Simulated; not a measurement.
# Stack of Ga2O2 under honeycomb AsN, upper layer turned by 180° in a perpendicular field

Wanted: the out-of-plane response of the stack of Ga2O2 under honeycomb AsN, upper layer turned by 180°. A positive field points along +c.

Program: an electronic-structure code. Level of theory: plane-wave DFT, PBE-D4, built-in PAW. Results are calculated unless marked as measured.

This is a report of a sequence of runs, with most program output left out.

### 1. Starting point

The cell holds 6 atoms: 2 O, 2 Ga, 1 N and 1 As. Its edges and angles: a = 2.980 Å, b = 2.980 Å, c = 47.220 Å, α = 90.0°, β = 90.0°, γ = 120.0°. Regions: layer 1: Ga2O2, 4 atoms (2 O and 2 Ga); layer 2: honeycomb AsN, 2 atoms (1 N and 1 As). Vacuum lies along c.

### 2. Relaxing the slab

The starting cell is a guess, so the in-plane lattice and the atoms are relaxed first, with the slab cut off from its images along the normal.

File input.yaml:

```yaml
crystal:
  lattice:
    - [2.9798, 0.0, 0.0]
    - [-1.4899, 2.5805824982, 0.0]
    - [0.0, 0.0, 47.2198328589]
  atoms:
    - { symbol: O, position: [0.3333333333, 0.6666666667, 0.4140209487] }
    - { symbol: Ga, position: [0.0, 0.0, 0.4315965389] }
    - { symbol: Ga, position: [0.0, 0.0, 0.4832697417] }
    - { symbol: O, position: [0.3333333333, 0.6666666667, 0.5008453319] }
    - { symbol: "N", position: [0.6666666667, 0.3333333333, 0.5654368354] }
    - { symbol: As, position: [0.0, 0.0, 0.5859790513] }
  periodic: [true, true, false]
kpoints:
  mp_grid: { grid: [12, 12, 1] }
hamiltonian:
  xc: pbe
  dispersion: d4
scf:
  occupations: { method: fermi_dirac, width: 0.05 }
  convergence: { dr2_threshold: 1.0e-09 }
relax:
  f_tol: 0.004
  max_steps: 90
  cell: {}
output:
  write_potential: true
  write_density: true
  volumetric_format: npy
```

On the command line:

```console
$ dft run input.yaml --threads 2 --pin off --max-ram 3072MiB --backend cpu --events-out ev --progress --plain --runs-dir out
```

The job ended after 2.7 min (2 threads of Arm Neoverse V1, shared host; peak memory 0.7 GiB; 5.4 min of CPU time).

Relaxation path:

| step | energy less that of the first step (eV) | largest force component (eV/Å) | volume (Å³) |
| --- | --- | --- | --- |
| 1 | 0.0000 | 0.7972 | 363.10 |
| 2 | -0.0794 | 0.2186 | 374.92 |
| 3 | -0.0889 | 0.0917 | 374.80 |
| 4 | -0.0896 | 0.0514 | 374.75 |
| 5 | -0.0900 | 0.0102 | 374.90 |
| 6 | -0.0900 | 0.0010 | 374.91 |
| 7* | -0.0988 | 0.0021 | 374.91 |
| 8 | -0.0986 | 0.0039 | 375.29 |
| 9 | -0.0986 | 0.0007 | 375.39 |
| 10* | -0.0989 | 0.0007 | 375.39 |

Relaxation steps marked * repeat the geometry before them on a plane-wave basis chosen anew for their cell, so energy and pressure can jump there.

The run keeps the 6 symmetry operations that it works with, so distortions that break them were not tested.

| cell as run | before | after | change |
| --- | --- | --- | --- |
| a (Å) | 2.980 | 3.030 | +1.7 % |
| b (Å) | 2.980 | 3.030 | +1.7 % |

The atoms that moved most (Å, along periodic axes as changes of fractional coordinates times the final cell, across vacuum about the mean position):

| atom | dx | dy | dz | length |
| --- | --- | --- | --- | --- |
| As6 | 0.000 | 0.000 | -0.343 | 0.343 |
| N5 | 0.000 | 0.000 | -0.300 | 0.300 |
| O1 | 0.000 | 0.000 | 0.207 | 0.207 |
| Ga3 | 0.000 | 0.000 | 0.183 | 0.183 |
| Ga2 | 0.000 | 0.000 | 0.141 | 0.141 |
| O4 | 0.000 | 0.000 | 0.112 | 0.112 |

Final coordinates:

```xyz
6
Lattice="3.0298 0.0000 0.0000 -1.5149 2.6239 0.0000 0.0000 0.0000 47.2198" Properties=species:S:1:pos:R:3
O     0.0000    1.7493   19.7569
Ga    0.0000    0.0000   20.5209
Ga    0.0000    0.0000   23.0025
O     0.0000    1.7493   23.7621
N     1.5149    0.8746   26.4003
As    0.0000    0.0000   27.3266
```

The lattice constant a goes from 2.980 to 3.030 Å.

### 3. Atoms held, field 0, start network

A sawtooth potential applies the field, turning back in the middle of the vacuum. With the dipole correction the typed value is the field outside the slab. The induced dipole is small, so the SCF threshold is tight.

The cell differs from the one that the last finished run ended in (c 47.220 → 25.570 Å).

File input.yaml:

```yaml
crystal:
  lattice:
    - [3.029791244, 0.0, 0.0]
    - [-1.514895622, 2.6238761855, 0.0]
    - [0.0, 0.0, 25.5696137535]
  atoms:
    - { symbol: O, position: [0.3333333333, 0.6666666667, 0.3519802875] }
    - { symbol: Ga, position: [0.0, 0.0, 0.3818588833] }
    - { symbol: Ga, position: [0.0, 0.0, 0.478910163] }
    - { symbol: O, position: [0.3333333333, 0.6666666667, 0.5086184613] }
    - { symbol: "N", position: [0.6666666667, 0.3333333333, 0.6117961218] }
    - { symbol: As, position: [0.0, 0.0, 0.6480197125] }
kpoints:
  mp_grid: { grid: [18, 18, 1] }
  band_path:
    path: [[0, 0, 0], [0.5, 0, 0], [0.33333333, 0.33333333, 0], [0, 0, 0]]
    npoints: 16
hamiltonian:
  xc: pbe
  dispersion: d4
scf:
  occupations: { method: fermi_dirac, width: 0.02585 }
  convergence: { dr2_threshold: 1.0e-10 }
efield:
  axis: 3
  dipole_correction: true
  ramp_position: 0.97
  ramp_width: 0.06
  amplitude: 0
output:
  dos: { projected: true, e_range: [-6, 5] }
  bader: true
  write_potential: true
  write_density: true
  volumetric_format: npy
  elf: true
```

It took 55 s on 2 threads; peak memory 0.6 GiB; 1.8 min of CPU time.

This step gave:

* gap on the k-mesh: 1.497 eV
* dipole along the normal: 0.08082 e·Å
* gap along the path: 1.498 eV
* smallest direct gap along the path: 1.792 eV
* step between the vacuum levels: -1.840 eV
* ionisation energy, upper face: 5.276 eV
* electron affinity, upper face: 3.779 eV
* ionisation energy, lower face: 7.116 eV
* gap, the smaller of path and mesh: 1.497 eV

Running mean over a fixed 2.7 Å (it still follows the layers) of the planar mean; the ramp of the sawtooth is left out. Table of electron's electrostatic potential energy less the Fermi level by z:

z (Å), electron's electrostatic potential energy less the Fermi level (eV) and a bar from the least value:
```
        3       6.34 ##############################
        4       6.34 ##############################
        5       6.34 ##############################
        6       6.33 ##############################
        7       6.05 #############################
        8       1.59 ##################
        9      -3.67 ####
       10      -5.04 
       11      -3.78 ####
       12      -5.08 
       13      -3.80 ####
       14       0.18 ##############
       15      -1.27 ##########
       16      -5.18 
       17      -4.00 ###
       18       1.03 ################
       19       4.08 ########################
       20       4.47 #########################
       21       4.50 #########################
       22       4.50 #########################
```

The density of states has structure finer than the step of the table below, so its rows give means over 0.25 eV, whole bins alone (the curve runs from -6 to 2.71 eV). Peaks (eV: height): -5.560: 4.74, -4.510: 7.86, -3.600: 9.63, -3.190: 8.07, -0.870: 21.3, -0.790: 11.4, 1.800: 4.77.

The density of states by energy, zero at the Fermi level of the run, which the smearing sets inside the gap; means over each step:

| energy (eV) | density of states (states/eV a cell) |
| --- | --- |
| -5.75 | 1.88 |
| -5.50 | 2.85 |
| -5.25 | 2.07 |
| -5.00 | 2.65 |
| -4.75 | 3.16 |
| -4.50 | 5.75 |
| -4.25 | 3.94 |
| -4.00 | 3.89 |
| -3.75 | 6.03 |
| -3.50 | 4.96 |
| -3.25 | 6.00 |
| -3.00 | 4.19 |
| -2.75 | 1.25 |
| -2.50 | 0.133 |
| -2.25 | 1.38 |
| -2.00 | 1.12 |
| -1.75 | 1.12 |
| -1.50 | 1.53 |
| -1.25 | 2.61 |
| -1.00 | 4.13 |
| -0.75 | 4.49 |
| -0.50 | 0 |
| -0.25 | 0 |
| 0.00 | 0 |
| 0.25 | 0 |
| 0.50 | 0 |
| 0.75 | 0.398 |
| 1.00 | 0.797 |
| 1.25 | 0.886 |
| 1.50 | 1.13 |
| 1.75 | 2.14 |
| 2.00 | 1.81 |
| 2.25 | 1.82 |
| 2.50 | 1.31 |

Projected DOS per atom over height of the atomic layer and energy from the Fermi level. Layers: O Ga Ga O N As from below.

Ten even steps from '_' (0.00 states/eV) to '@' (1.98 states/eV), each cell a mean:
```
__....____..
________::--
________--==
________..::
________....
____________
____________
____________
::....::..__
--------::..
________==::
________::::
________::--
..____..____
@@____%%..__
@@....@@::__
%%....@@--..
==....++==::
++::::++++--
::____::--::
..____..==--
______..--::
```
Columns: height of the atomic layer (Å) from 9 to 16.6 (not evenly spaced); rows upwards: energy from the Fermi level (eV) from -5.96 to 2.68.

Electronic bands along the path, in eV, zero at the Fermi level of the run, which the smearing sets inside the gap:

| point | band 26 | band 27 | band 28 | band 29 | band 30 | band 31 | band 32 | band 33 |
| --- | --- | --- | --- | --- | --- | --- | --- | --- |
| Γ | -2.61 | -2.61 | -1.86 | -0.91 | 0.93 | 1.28 | 4.15 | 4.22 |
| halfway | -3.27 | -3.16 | -1.21 | -0.82 | 1.66 | 3.27 | 4.00 | 4.92 |
| M | -3.68 | -3.19 | -2.28 | -1.14 | 0.72 | 2.08 | 4.37 | 5.10 |
| halfway | -3.66 | -3.06 | -2.25 | -0.97 | 1.63 | 2.56 | 4.62 | 5.09 |
| K | -3.40 | -2.96 | -2.48 | -0.79 | 1.75 | 2.87 | 4.11 | 4.84 |
| halfway | -3.67 | -3.39 | -1.15 | -0.84 | 2.52 | 3.73 | 3.94 | 4.85 |
| Γ | -2.61 | -2.61 | -1.86 | -0.91 | 0.93 | 1.28 | 4.15 | 4.22 |

ELF in the ca plane at fractional y = 0.000, with atoms of Ga and As within 0.2 Å of it. It is the smooth field of the valence electrons, not physical close to the nuclei.

Ten even steps from '0' (0.00) to '9' (0.94), each cell a mean:
```
00000001100147410011000002432479997310000000
00000012111247421112100013455689974100000000
00001245422234322244310135554455420000000000
00001356642111112466520156653211000000000000
00001356532122212356410146653332100000000000
00000123222246422223200024555678742000000000
00000011100247420011100012443589986200000000
00000001101147411011000002322379997410000000
```
Columns run along c (16.0 Å, from fractional 0.25 to 0.87 of the cell), rows up along a (3.0 Å). Atoms in or near the plane, at fractional coordinates: Ga at (0.38, 0.00), Ga at (0.48, 0.00), As at (0.65, 0.00).

Electrostatic potential energy in the ca plane at fractional y = 0.000, with atoms of Ga and As within 0.2 Å of it. With pseudopotentials it is smooth inside the atoms' cores, unlike the true potential.

Ten even steps from '0' (-22 eV) to '9' (6 eV), each cell a mean:
```
99999984000036400004899987249834899999999999
99999986300267620036899998512126899999999999
99999998755688875578999998754568999999999999
99999998777888887788999998777788999999999999
99999998777788877778999998776778999999999999
99999997532578752357999998631257899999999999
99999985100057510015899997316525899999999999
99999974000036300003799986169944899999999999
```
Columns run along c (16.0 Å, from fractional 0.25 to 0.87 of the cell; values clipped at the 3rd and 97th percentile), rows up along a (3.0 Å). Atoms in or near the plane, at fractional coordinates: Ga at (0.38, 0.00), Ga at (0.48, 0.00), As at (0.65, 0.00).

Valence density in the ca plane at fractional y = 0.000, with atoms of Ga and As within 0.2 Å of it. It is the smooth field of the valence electrons, not physical close to the nuclei.

Values in e/Å³, 5 rows by 16 columns, each cell a mean:
```
 0  0  0  8  1  2  7  0  0  1  9  1  0  0  0  0
 0  0  0  0  0  0  0  0  0  0  1  0  0  0  0  0
 0  0  0  0  0  0  0  0  0  0  0  0  0  0  0  0
 0  0  0  1  0  0  1  0  0  0  1  0  0  0  0  0
 0  0  0 16  2  4 13  0  0  1 15  1  0  0  0  0
```
Columns run along c (16.0 Å, from fractional 0.25 to 0.87 of the cell), rows up along a (3.0 Å). Atoms in or near the plane, at fractional coordinates: Ga at (0.38, 0.00), Ga at (0.48, 0.00), As at (0.65, 0.00).

The gap is 1.50 eV, with the valence edge 5.28 eV and the conduction edge 3.78 eV under the upper vacuum level.

### 4. Atoms held, field 0.03 V/Å

Edit input.yaml of step 3 so:

```diff
@@ -28,6 +28,4 @@
   ramp_width: 0.06
-  amplitude: 0
+  amplitude: 0.03
 output:
-  dos: { projected: true, e_range: [-6, 5] }
-  bader: true
   write_potential: true
@@ -35,2 +33 @@
   volumetric_format: npy
-  elf: true
```

Elapsed: 29 s, on 2 threads; peak memory 0.59 GiB; 58 s of CPU time.

The dipole is 0.0916 e·Å, 0.0108 e·Å from its value without field, and the gap 1.516 eV.

### 5. Atoms held, field -0.03 V/Å

Edit input.yaml of step 4 so:

```diff
@@ -28,3 +28,3 @@
   ramp_width: 0.06
-  amplitude: 0.03
+  amplitude: -0.03
 output:
```

Elapsed: 29 s, on 2 threads; peak memory 0.59 GiB; 58 s of CPU time.

The dipole is 0.0700 e·Å, -0.0108 e·Å from its value without field, and the gap 1.475 eV.

### 6. Single point, field 0.15 V/Å

Edit input.yaml of step 5 so:

```diff
@@ -26,5 +26,5 @@
   dipole_correction: true
-  ramp_position: 0.97
-  ramp_width: 0.06
-  amplitude: -0.03
+  ramp_position: 0.9566
+  ramp_width: 0.1075
+  amplitude: 0.15
 output:
```

Run time: 30 s. Hardware: 2 threads; peak memory 0.59 GiB; 59 s of CPU time.

The dipole is 0.135 e·Å, 0.0537 e·Å from its value without field, and the gap 1.579 eV.

### 7. Atoms held, field 0.25 V/Å

Edit input.yaml of step 6 so:

```diff
@@ -28,3 +28,3 @@
   ramp_width: 0.1075
-  amplitude: 0.15
+  amplitude: 0.25
 output:
```

Wall time 29 s (2 threads); peak memory 0.59 GiB; 57 s of CPU time.

The dipole is 0.170 e·Å, 0.0895 e·Å from its value without field, and the gap 1.616 eV.

### 8. Single point, field -0.25 V/Å

Edit input.yaml of step 7 so:

```diff
@@ -28,4 +28,6 @@
   ramp_width: 0.1075
-  amplitude: 0.25
+  amplitude: -0.25
 output:
+  dos: { projected: true, e_range: [-6, 5] }
+  bader: true
   write_potential: true
@@ -33 +35,2 @@
   volumetric_format: npy
+  elf: true
```

Elapsed: 60 s, on 2 threads; peak memory 0.59 GiB.

The dipole is -0.00924 e·Å, -0.0901 e·Å from its value without field, and the gap 1.191 eV.

### 9. Response, atoms held

This step: plane-wave DFT, PBE-D4, built-in PAW; response to a field along the normal, atoms held.

The dipoles give the slope, and the difference of two potentials shows where the field is screened.

This step gave:

```yaml
equivalent_conductor_thickness_p_eps_0ae: 8.166 Å
distance_between_the_outer_atoms: 7.570 Å
```

Dipole of the cell against applied field:

| applied field (V/Å) | dipole of the cell (e·Å) |
| --- | --- |
| -0.250 | -0.00924 |
| -0.030 | 0.0700 |
| 0.000 | 0.0808 |
| 0.030 | 0.0916 |
| 0.150 | 0.135 |
| 0.250 | 0.170 |

Local field over the applied field, running mean. From the potentials at -0.03 and 0.03 V/Å; running mean over 2.5 Å. The local field over applied field by z:

| z (Å) | local field over applied field |
| --- | --- |
| 4.5 | 1.000 |
| 5.0 | 0.999 |
| 5.5 | 0.997 |
| 6.0 | 0.990 |
| 6.5 | 0.968 |
| 7.0 | 0.910 |
| 7.5 | 0.793 |
| 8.0 | 0.640 |
| 8.5 | 0.468 |
| 9.0 | 0.318 |
| 9.5 | 0.199 |
| 10.0 | 0.126 |
| 10.5 | 0.102 |
| 11.0 | 0.109 |
| 11.5 | 0.0999 |
| 12.0 | 0.117 |
| 12.5 | 0.176 |
| 13.0 | 0.263 |
| 13.5 | 0.347 |
| 14.0 | 0.401 |
| 14.5 | 0.397 |
| 15.0 | 0.341 |
| 15.5 | 0.240 |
| 16.0 | 0.148 |
| 16.5 | 0.121 |
| 17.0 | 0.190 |
| 17.5 | 0.332 |
| 18.0 | 0.504 |
| 18.5 | 0.677 |
| 19.0 | 0.826 |
| 19.5 | 0.920 |
| 20.0 | 0.967 |
| 20.5 | 0.987 |
| 21.0 | 0.995 |

The induced electron density oscillates, so the rows of the table below give means over windows of 0.5 Å about each position, cut where the curve ends. Its maxima inside the range that stand out by 2 % of the span (Å: e/Å³ per V/Å): 8.38: 0.00378, 9.23: 0.00223, 10.51: 0.00131, 12.22: 0.0011, 13.07: -6.0e-4, 15.06: 0.00285, 15.91: 0.00167, 16.90: -4.5e-4. Its minima: 8.95: 0.00103, 9.80: -0.00122, 11.51: -0.00124, 12.78: -0.00192, 13.64: -0.00287, 15.63: 0.00112, 16.62: -8.3e-4, 17.76: -0.00352.

Electrons, planar mean, per unit field. Table of induced electron density by z; means over each step:

| z (Å) | induced electron density (e/Å³ per V/Å) |
| --- | --- |
| 4.5 | 9.1e-7 |
| 5.0 | 3.3e-6 |
| 5.5 | 1.2e-5 |
| 6.0 | 4.2e-5 |
| 6.5 | 1.4e-4 |
| 7.0 | 4.4e-4 |
| 7.5 | 0.00129 |
| 8.0 | 0.00289 |
| 8.5 | 0.00304 |
| 9.0 | 0.00155 |
| 9.5 | 4.7e-4 |
| 10.0 | -5.8e-4 |
| 10.5 | 0.00107 |
| 11.0 | 4.6e-5 |
| 11.5 | -0.00102 |
| 12.0 | 5.1e-4 |
| 12.5 | -4.0e-4 |
| 13.0 | -0.00118 |
| 13.5 | -0.00233 |
| 14.0 | -0.00149 |
| 14.5 | 0.00112 |
| 15.0 | 0.00262 |
| 15.5 | 0.00146 |
| 16.0 | 0.00109 |
| 16.5 | -5.3e-4 |
| 17.0 | -7.0e-4 |
| 17.5 | -0.00265 |
| 18.0 | -0.00324 |
| 18.5 | -0.00205 |
| 19.0 | -9.7e-4 |
| 19.5 | -4.2e-4 |
| 20.0 | -1.7e-4 |
| 20.5 | -6.6e-5 |
| 21.0 | -2.4e-5 |

The smaller of the gaps on the path and on the k-mesh, counted as 0 under 0.03 eV. The gap by applied field:

| applied field (V/Å) | gap (eV) |
| --- | --- |
| -0.250 | 1.19 |
| -0.030 | 1.47 |
| 0.000 | 1.50 |
| 0.030 | 1.52 |
| 0.150 | 1.58 |
| 0.250 | 1.62 |

By hand: between -0.03 and 0.03 V/Å the dipole changes by 0.02153 e·Å, a slope of 0.3588 e·Å²/V. A perfect conductor of thickness t has p = ε₀AEt, so t = 180.95 × 0.3588 / 7.950 = 8.17 Å (e/ε₀ = 180.95 V·Å, A in Å²).

The induced dipole is that of a conductor 8.17 Å thick.

### 10. A changed input

This step: plane-wave DFT, PBE-D4, built-in PAW.

A run with a changed input: it repeats the earlier run at 0.03 V/Å with basis.ecutrho_ratio to 8 and scf.lower_state_search to standard.

Edit input.yaml of step 8 so:

```diff
@@ -23,2 +23,3 @@
   convergence: { dr2_threshold: 1.0e-10 }
+  lower_state_search: standard
 efield:
@@ -26,8 +27,6 @@
   dipole_correction: true
-  ramp_position: 0.9566
-  ramp_width: 0.1075
-  amplitude: -0.25
+  ramp_position: 0.97
+  ramp_width: 0.06
+  amplitude: 0.03
 output:
-  dos: { projected: true, e_range: [-6, 5] }
-  bader: true
   write_potential: true
@@ -35,2 +34,3 @@
   volumetric_format: npy
-  elf: true
+basis:
+  ecutrho_ratio: 8
```

Elapsed: 30 s, on 2 threads; peak memory 0.7 GiB; 60 s of CPU time.

This step gave:

* gap on the k-mesh: 1.517 eV
* dipole along the normal: 0.09158 e·Å
* gap along the path: 1.516 eV
* smallest direct gap along the path: 1.830 eV
* gap, the smaller of path and mesh: 1.516 eV

Electronic bands along the path, in eV, zero at the Fermi level of the run, which the smearing sets inside the gap:

| point | band 26 | band 27 | band 28 | band 29 | band 30 | band 31 | band 32 | band 33 |
| --- | --- | --- | --- | --- | --- | --- | --- | --- |
| Γ | -2.65 | -2.65 | -1.87 | -0.92 | 0.95 | 1.26 | 4.13 | 4.29 |
| halfway | -3.30 | -3.20 | -1.22 | -0.84 | 1.67 | 3.24 | 4.03 | 4.89 |
| M | -3.71 | -3.22 | -2.27 | -1.16 | 0.73 | 2.05 | 4.39 | 5.07 |
| halfway | -3.68 | -3.09 | -2.24 | -1.00 | 1.64 | 2.53 | 4.63 | 5.11 |
| K | -3.42 | -2.99 | -2.47 | -0.82 | 1.77 | 2.84 | 4.12 | 4.81 |
| halfway | -3.70 | -3.42 | -1.15 | -0.86 | 2.53 | 3.71 | 3.94 | 4.86 |
| Γ | -2.65 | -2.65 | -1.87 | -0.92 | 0.95 | 1.26 | 4.13 | 4.29 |

| quantity | this run | earlier run | difference |
| --- | --- | --- | --- |
| dipole along the normal (e·Å) | 0.09158 | 0.09158 | 2.0e-6 |
| gap along the path (eV) | 1.516 | 1.516 | 1.9e-5 |
| smallest direct gap along the path (eV) | 1.830 | 1.830 | 3.2e-5 |
| gap on the k-mesh (eV) | 1.517 | 1.517 | 1.9e-5 |

Nothing in the table moves by 0.01 in its unit (for the dipole 0.5 % and 5e-5 e·Å).

### 11. A changed input

An input spoilt on purpose, to show how the run answers: it repeats the earlier run at 0.03 V/Å with efield.axis from 3 to 0, and scf.max_iter set to 60.

Edit input.yaml of step 10 so:

```diff
@@ -23,5 +23,5 @@
   convergence: { dr2_threshold: 1.0e-10 }
-  lower_state_search: standard
+  max_iter: 60
 efield:
-  axis: 3
+  axis: 0
   dipole_correction: true
@@ -34,3 +34 @@
   volumetric_format: npy
-basis:
-  ecutrho_ratio: 8
```

Wall time 0.02 s (2 threads); peak memory 0.031 GiB.

The run ended with an error.

The program's message: “Error: invalid value for `efield.axis`: must be in [1, 3]; got 0”

The fault put into the input: an axis of 0, outside the range 1 to 3.

### 12. What came out

```
gap without field                          : 1.50 eV
ionisation energy, upper face              : 5.28 eV
electron affinity, upper face              : 3.78 eV
step between the vacuum levels             : -1.84 eV
equivalent conductor thickness, atoms held : 8.17 Å
```

What this shows: The induced dipole equals that of a perfect conductor 8.17 Å thick, while the outer atoms lie 7.57 Å apart; an out-of-plane ε follows only once a thickness t is chosen, by 1 − 1/ε = 8.17 Å / t. The two faces differ: the vacuum level above lies 1.84 eV lower than the one below. The gap goes from 1.50 eV to 1.19 eV at -0.25 V/Å. With the field reversed the gap is 1.62 eV at 0.25 V/Å. Semilocal functionals give gaps that are too small, and excitons are not included. Spin-orbit coupling is left out.

[Logs are printed without paths, hosts, clocks, repeated set-up lines and the standing remarks that a program may print on its own settings, such as how far it seeks lower states.]

[Hosts, paths, dates, database ids (printed as entryN), source tags and the programs' standing remarks are cut or masked in the printed files.]

[Maps of the electrostatic potential energy from the program leave out the sawtooth potential of an applied field or a dipole correction, so their vacuum need not be flat; planar profiles and work functions include it.]

[The density of states shown here was stored with 400 of the rows of the run's finer table, so its peaks can read low, often by over a quarter, or be missed, and its means over a window can be off by a tenth or more.]
